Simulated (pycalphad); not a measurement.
All values are pycalphad results on the COST 507 light-alloy database (1999) (1 atm), not direct measurements. The data set is of 1999 and partly superseded. Phase fractions are per mole of atoms. Kinetics are ignored, which matters at the lower temperatures.

Question: Give the equilibrium state of Al-86.7Mn (at.%) at 520 K.

Answer: 
```
T = 520.00 K, P = 101325 Pa, N = 1 mol of atoms
G = -28300 J/mol, H = -3660 J/mol, S = 47.39 J/(mol K)  (SER reference)
chemical potentials (J/mol): Al -84244, Mn -19718
phase             fraction      x(Al)      x(Mn)
CUB_A13             0.9027     0.1374     0.8626
CBCC_A12            0.0973     0.0925     0.9075
```

CBCC_A12 is α-Mn; CUB_A13 is β-Mn.
